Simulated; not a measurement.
A set of related cells and their band gap.

Cell A: a slab of ZnO (wurtzite, P6₃mc) cut along (1 0 -1 0), 96 atoms, rectangular cell of 9.84 × 10.59 Å (104.2 Å²), symmetry Pmc2₁ within 0.02 Å, 9.4 Å thick under 16 Å of vacuum, in-plane vectors held at the crystal's; planes from bottom to top: Zn6O6 × 8; all atoms within 0.5 Å of the crystal's sites, so no reconstruction; spin state with PBE: run without spin, k-point mesh 3×2×1.
```
CELL_PARAMETERS angstrom
      9.83817     0.00000     0.00000
      0.00000    10.58649     0.00000
      0.00000     0.00000    25.46678
ATOMIC_POSITIONS crystal
  Zn 0.58333 0.24824 0.34654
  Zn 0.75000 0.01692 0.32809
  O  0.58333 0.43715 0.35187
  O  0.75000 0.18983 0.31447
  Zn 0.41667 0.24628 0.46102
  Zn 0.58333 0.99899 0.42863
  O  0.41667 0.43618 0.46368
  O  0.58333 0.18703 0.42473
  Zn 0.25000 0.24899 0.57137
  Zn 0.41667 0.99628 0.53898
  O  0.25000 0.43703 0.57527
  O  0.41667 0.18618 0.53632
  Zn 0.08333 0.26692 0.67191
  Zn 0.25000 0.99824 0.65346
  O  0.08333 0.43983 0.68553
  O  0.25000 0.18715 0.64813
  Zn 0.58333 0.74824 0.34654
  Zn 0.75000 0.51692 0.32809
  O  0.58333 0.93715 0.35187
  O  0.75000 0.68983 0.31447
  Zn 0.41667 0.74628 0.46102
  Zn 0.58333 0.49899 0.42863
  O  0.41667 0.93618 0.46368
  O  0.58333 0.68703 0.42473
  Zn 0.25000 0.74899 0.57137
  Zn 0.41667 0.49628 0.53898
  O  0.25000 0.93703 0.57527
  O  0.41667 0.68618 0.53632
  Zn 0.08333 0.76692 0.67191
  Zn 0.25000 0.49824 0.65346
  O  0.08333 0.93983 0.68553
  O  0.25000 0.68715 0.64813
  Zn 0.91667 0.24824 0.34654
  Zn 0.08333 0.01692 0.32809
  O  0.91667 0.43715 0.35187
  O  0.08333 0.18983 0.31447
  Zn 0.75000 0.24628 0.46102
  Zn 0.91667 0.99899 0.42863
  O  0.75000 0.43618 0.46368
  O  0.91667 0.18703 0.42473
  Zn 0.58333 0.24899 0.57137
  Zn 0.75000 0.99628 0.53898
  O  0.58333 0.43703 0.57527
  O  0.75000 0.18618 0.53632
  Zn 0.41667 0.26692 0.67191
  Zn 0.58333 0.99824 0.65346
  O  0.41667 0.43983 0.68553
  O  0.58333 0.18715 0.64813
  Zn 0.91667 0.74824 0.34654
  Zn 0.08333 0.51692 0.32809
  O  0.91667 0.93715 0.35187
  O  0.08333 0.68983 0.31447
  Zn 0.75000 0.74628 0.46102
  Zn 0.91667 0.49899 0.42863
  O  0.75000 0.93618 0.46368
  O  0.91667 0.68703 0.42473
  Zn 0.58333 0.74899 0.57137
  Zn 0.75000 0.49628 0.53898
  O  0.58333 0.93703 0.57527
  O  0.75000 0.68618 0.53632
  Zn 0.41667 0.76692 0.67191
  Zn 0.58333 0.49824 0.65346
  O  0.41667 0.93983 0.68553
  O  0.58333 0.68715 0.64813
  Zn 0.25000 0.24824 0.34654
  Zn 0.41667 0.01692 0.32809
  O  0.25000 0.43715 0.35187
  O  0.41667 0.18983 0.31447
  Zn 0.08333 0.24628 0.46102
  Zn 0.25000 0.99899 0.42863
  O  0.08333 0.43618 0.46368
  O  0.25000 0.18703 0.42473
  Zn 0.91667 0.24899 0.57137
  Zn 0.08333 0.99628 0.53898
  O  0.91667 0.43703 0.57527
  O  0.08333 0.18618 0.53632
  Zn 0.75000 0.26692 0.67191
  Zn 0.91667 0.99824 0.65346
  O  0.75000 0.43983 0.68553
  O  0.91667 0.18715 0.64813
  Zn 0.25000 0.74824 0.34654
  Zn 0.41667 0.51692 0.32809
  O  0.25000 0.93715 0.35187
  O  0.41667 0.68983 0.31447
  Zn 0.08333 0.74628 0.46102
  Zn 0.25000 0.49899 0.42863
  O  0.08333 0.93618 0.46368
  O  0.25000 0.68703 0.42473
  Zn 0.91667 0.74899 0.57137
  Zn 0.08333 0.49628 0.53898
  O  0.91667 0.93703 0.57527
  O  0.08333 0.68618 0.53632
  Zn 0.75000 0.76692 0.67191
  Zn 0.91667 0.49824 0.65346
  O  0.75000 0.93983 0.68553
  O  0.91667 0.68715 0.64813
```

Cell B: a slab of ZnO (wurtzite, P6₃mc) cut along (1 0 -1 0), 95 atoms, rectangular cell of 9.84 × 10.59 Å (104.2 Å²), symmetry Pm within 0.02 Å, 9.5 Å thick under 16 Å of vacuum, in-plane vectors held at the crystal's; planes from bottom to top: Zn6O6 × 6 | Zn12O11, its two faces unlike (dipole correction applied); O missing from the crystal's sites; added, foreign or displaced atoms, within the planes: Zn bound to 2 O at 2.00 Å; spin state with PBE: run without spin, k-point mesh 3×2×1.
```yaml
crystal:
  lattice:
    - [9.83817, 0.00000, 0.00000]
    - [0.00000, 10.58649, 0.00000]
    - [0.00000, 0.00000, 25.46678]
  atoms:
    - { symbol: Zn, position: [0.58365, 0.24788, 0.34618] }
    - { symbol: Zn, position: [0.75018, 0.01609, 0.32850] }
    - { symbol: O, position: [0.58368, 0.43653, 0.35165] }
    - { symbol: O, position: [0.75030, 0.18882, 0.31451] }
    - { symbol: Zn, position: [0.41667, 0.24538, 0.46024] }
    - { symbol: Zn, position: [0.58361, 0.99856, 0.42910] }
    - { symbol: O, position: [0.41667, 0.43533, 0.46259] }
    - { symbol: O, position: [0.58400, 0.18632, 0.42462] }
    - { symbol: Zn, position: [0.25084, 0.24760, 0.57068] }
    - { symbol: Zn, position: [0.41667, 0.99495, 0.53935] }
    - { symbol: O, position: [0.25125, 0.43633, 0.57385] }
    - { symbol: O, position: [0.41667, 0.18477, 0.53547] }
    - { symbol: Zn, position: [0.08529, 0.26900, 0.67071] }
    - { symbol: Zn, position: [0.25238, 0.00456, 0.65478] }
    - { symbol: O, position: [0.09095, 0.44336, 0.68309] }
    - { symbol: O, position: [0.25584, 0.19311, 0.64842] }
    - { symbol: Zn, position: [0.58350, 0.74800, 0.34653] }
    - { symbol: Zn, position: [0.75029, 0.51634, 0.32799] }
    - { symbol: O, position: [0.58343, 0.93654, 0.35224] }
    - { symbol: O, position: [0.75026, 0.68939, 0.31475] }
    - { symbol: Zn, position: [0.41667, 0.74599, 0.46071] }
    - { symbol: Zn, position: [0.58426, 0.49854, 0.42849] }
    - { symbol: O, position: [0.41667, 0.93561, 0.46387] }
    - { symbol: O, position: [0.58372, 0.68639, 0.42495] }
    - { symbol: Zn, position: [0.25057, 0.74863, 0.57175] }
    - { symbol: Zn, position: [0.41667, 0.49672, 0.53728] }
    - { symbol: O, position: [0.25072, 0.93653, 0.57633] }
    - { symbol: O, position: [0.41667, 0.68641, 0.53625] }
    - { symbol: Zn, position: [0.08652, 0.76455, 0.67129] }
    - { symbol: Zn, position: [0.26586, 0.49239, 0.65216] }
    - { symbol: O, position: [0.08544, 0.93822, 0.68431] }
    - { symbol: O, position: [0.25356, 0.68126, 0.64884] }
    - { symbol: Zn, position: [0.91667, 0.24788, 0.34650] }
    - { symbol: Zn, position: [0.08315, 0.01609, 0.32850] }
    - { symbol: O, position: [0.91667, 0.43657, 0.35201] }
    - { symbol: O, position: [0.08303, 0.18882, 0.31451] }
    - { symbol: Zn, position: [0.75014, 0.24572, 0.46112] }
    - { symbol: Zn, position: [0.91667, 0.99853, 0.42947] }
    - { symbol: O, position: [0.75021, 0.43566, 0.46396] }
    - { symbol: O, position: [0.91667, 0.18633, 0.42493] }
    - { symbol: Zn, position: [0.58250, 0.24760, 0.57068] }
    - { symbol: Zn, position: [0.74938, 0.99522, 0.53984] }
    - { symbol: O, position: [0.58209, 0.43633, 0.57385] }
    - { symbol: O, position: [0.75018, 0.18531, 0.53660] }
    - { symbol: Zn, position: [0.41667, 0.29980, 0.66655] }
    - { symbol: Zn, position: [0.58095, 0.00456, 0.65478] }
    - { symbol: O, position: [0.57749, 0.19311, 0.64842] }
    - { symbol: Zn, position: [0.91667, 0.74811, 0.34685] }
    - { symbol: Zn, position: [0.08304, 0.51634, 0.32799] }
    - { symbol: O, position: [0.91667, 0.93661, 0.35257] }
    - { symbol: O, position: [0.08307, 0.68939, 0.31475] }
    - { symbol: Zn, position: [0.74997, 0.74573, 0.46142] }
    - { symbol: Zn, position: [0.91667, 0.49855, 0.42888] }
    - { symbol: O, position: [0.74982, 0.93556, 0.46435] }
    - { symbol: O, position: [0.91667, 0.68645, 0.42522] }
    - { symbol: Zn, position: [0.58276, 0.74863, 0.57175] }
    - { symbol: Zn, position: [0.75075, 0.49612, 0.53940] }
    - { symbol: O, position: [0.58262, 0.93653, 0.57633] }
    - { symbol: O, position: [0.74988, 0.68609, 0.53702] }
    - { symbol: Zn, position: [0.41667, 0.76901, 0.67173] }
    - { symbol: Zn, position: [0.56747, 0.49239, 0.65216] }
    - { symbol: O, position: [0.41667, 0.93993, 0.68666] }
    - { symbol: O, position: [0.57978, 0.68126, 0.64884] }
    - { symbol: Zn, position: [0.24969, 0.24788, 0.34618] }
    - { symbol: Zn, position: [0.41667, 0.01605, 0.32849] }
    - { symbol: O, position: [0.24966, 0.43653, 0.35165] }
    - { symbol: O, position: [0.41667, 0.18890, 0.31470] }
    - { symbol: Zn, position: [0.08320, 0.24572, 0.46112] }
    - { symbol: Zn, position: [0.24973, 0.99856, 0.42910] }
    - { symbol: O, position: [0.08313, 0.43566, 0.46396] }
    - { symbol: O, position: [0.24933, 0.18632, 0.42462] }
    - { symbol: Zn, position: [0.91667, 0.24821, 0.57156] }
    - { symbol: Zn, position: [0.08396, 0.99522, 0.53984] }
    - { symbol: O, position: [0.91667, 0.43620, 0.57587] }
    - { symbol: O, position: [0.08316, 0.18531, 0.53660] }
    - { symbol: Zn, position: [0.74804, 0.26900, 0.67071] }
    - { symbol: Zn, position: [0.91667, 0.99790, 0.65437] }
    - { symbol: O, position: [0.74238, 0.44336, 0.68309] }
    - { symbol: O, position: [0.91667, 0.18837, 0.64926] }
    - { symbol: Zn, position: [0.24984, 0.74800, 0.34653] }
    - { symbol: Zn, position: [0.41667, 0.51602, 0.32816] }
    - { symbol: O, position: [0.24991, 0.93654, 0.35224] }
    - { symbol: O, position: [0.41667, 0.68911, 0.31489] }
    - { symbol: Zn, position: [0.08336, 0.74573, 0.46142] }
    - { symbol: Zn, position: [0.24907, 0.49854, 0.42849] }
    - { symbol: O, position: [0.08352, 0.93556, 0.46435] }
    - { symbol: O, position: [0.24961, 0.68639, 0.42495] }
    - { symbol: Zn, position: [0.91667, 0.74944, 0.57189] }
    - { symbol: Zn, position: [0.08259, 0.49612, 0.53940] }
    - { symbol: O, position: [0.91667, 0.93721, 0.57577] }
    - { symbol: O, position: [0.08345, 0.68609, 0.53702] }
    - { symbol: Zn, position: [0.74681, 0.76455, 0.67129] }
    - { symbol: Zn, position: [0.91667, 0.49892, 0.65434] }
    - { symbol: O, position: [0.74789, 0.93822, 0.68431] }
    - { symbol: O, position: [0.91667, 0.68761, 0.64880] }
```

Computed with an electronic-structure code (plane waves, PAW), the program's default PAW set, cutoff 420 eV, 500 eV for r2SCAN. The structures are at rest with PBE, within the held lattices; other levels are single points on them. Neutral cells; Fermi-Dirac smearing of at most 0.05 eV in the solids, energies taken to zero width. The lattices are those relaxed with PBE, so at other levels the solids can be strained, which adds to the spread. Larger cells are relaxed from a start prepared with the learned potential CHGNet, on a coarser mesh till forces fall under 0.03 eV/Å, which some starts already meet. The structures are the rest points that the relaxations reached, not proven lowest. No correction for cell size. A dispersion term ran beside these levels; it doesn't touch the electrons. Gaps are highest filled to lowest empty Kohn-Sham level on the run's k-point mesh, states of defects and surfaces included; edges off the mesh make the true gap smaller, and under 0.08 eV counts as none; a gap is called direct where the least direct separation is within 0.02 eV of it.

### Question
What does PBE give for the band gap of each cell (eV)?

### Answer
```json
[
 {"system": "A", "PBE": "0.92"},
 {"system": "B", "PBE": "1.03"}
]
```

With PBE the value of B exceeds that of A by 0.11 eV.

### Question
Does the picture change with the functional?

### Answer
| cell | r2SCAN |
|---|---|
| A | 1.27 |
| B | 1.30 |

With r2SCAN the value differs by no more than 0.03 eV between the cells.

The program is a code for electronic structure.
